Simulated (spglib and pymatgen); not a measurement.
A powder of Nb₉Co₄Ge is tetragonal.

Simulated powder pattern, Mo Kα, λ = 0.71073 Å (kinematic, ideal powder, no thermal factors, no anomalous dispersion; the 18 strongest lines at most, above 1 %, up to 2θ = 45°):

```
2θ (°)  I/Imax (%)
------  ----------
16.15           28
17.46          100
17.51           32
18.38           77
18.53           80
19.59           73
20.38           55
20.52           26
28.95           23
29.63           20
29.78           21
29.88           24
31.09           23
32.36           11
32.62           14
35.05           11
37.65           15
38.34           18
```

Question: Index the lines and give the lattice centring and cell parameters.

Answer: Centring I, a = b = 13.208 Å, c = 5.061 Å, α = β = γ = 90.00°. Lines: 16.15° (002), 17.46° (431), 17.51° (440), 18.38° (222), 18.53° (521), 19.59° (620), 20.38° (402), 20.52° (611), 28.95° (433), 29.63° (523), 29.78° (802), 29.88° (921)+(761), 31.09° (662), 32.36° (842), 32.62° (004), 35.05° (772), 37.65° (11 4 1), 38.34° (624). The structure behind the pattern has space group I4/mcm (No. 140); the lines alone need not fix it.

Coordinates from mp-505764 of the Materials Project (computed, not measured). Worked out with spglib and pymatgen to 0.01 Å.
